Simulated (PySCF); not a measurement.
C2H9NOSi2, SMILES N[Si@H]1OCC[SiH2]1. Atoms are numbered in the order given.

```xyz
15

N      2.2606    -0.3915     0.9119
Si     1.0981     0.0343    -0.2780
O      0.0753    -1.2290    -0.7461
C     -1.3127    -1.0253    -0.8739
C     -1.8781    -0.1337     0.2410
Si    -0.6987     1.3480     0.4536
H      1.9742    -0.6643     1.8449
H      3.1181    -0.8589     0.6398
H      1.8857     0.4921    -1.4593
H     -1.7981    -2.0155    -0.8604
H     -1.5444    -0.5744    -1.8590
H     -1.8787    -0.6905     1.1941
H     -2.9199     0.1519     0.0272
H     -0.6615     1.8541     1.8597
H     -1.0485     2.4789    -0.4627
```

The structure is a stationary point at PBE0-D3(BJ)/def2-SVP. The structure was generated by enumeration; whether it is a known compound was not checked. Other conformers were not sampled.

Two levels are set side by side: PBE/pcSseg-1 (PySCF) and PBE0/pcSseg-1 (PySCF). GIAO shifts against H2O (¹⁷O), NH3 (¹⁵N), TMS (²⁹Si), TMS (¹H), TMS (¹³C) at the same level; non-relativistic, no solvent, atoms listed together averaged. Differences are taken from unrounded values.

```
quantity                   PBE
-----------------------  -----
δ(¹⁵N) of N1 (ppm)        43.0
δ(²⁹Si) of Si2 (ppm)     -11.9
δ(¹⁷O) of O3 (ppm)       118.2
δ(¹³C) of C4 (ppm)        70.2
δ(¹³C) of C5 (ppm)        18.2
δ(²⁹Si) of Si6 (ppm)     -84.1
δ(¹H) of H9 (ppm)         5.44
δ(¹H) of H14, H15 (ppm)   3.81
```

Task: These are the PBE values. What does PBE0 give? (An estimate is asked for; the answer gives what the named calculation found.)

Result: 
| quantity | PBE0 | PBE minus PBE0 |
|---|---|---|
| δ(¹⁵N) of N1 (ppm) | 37.1 | 5.9 |
| δ(²⁹Si) of Si2 (ppm) | -11.0 | -0.9 |
| δ(¹⁷O) of O3 (ppm) | 96.8 | 21.4 |
| δ(¹³C) of C4 (ppm) | 66.9 | 3.3 |
| δ(¹³C) of C5 (ppm) | 16.1 | 2.1 |
| δ(²⁹Si) of Si6 (ppm) | -79.6 | -4.5 |
| δ(¹H) of H9 (ppm) | 5.22 | 0.22 |
| δ(¹H) of H14, H15 (ppm) | 3.78 | 0.03 |
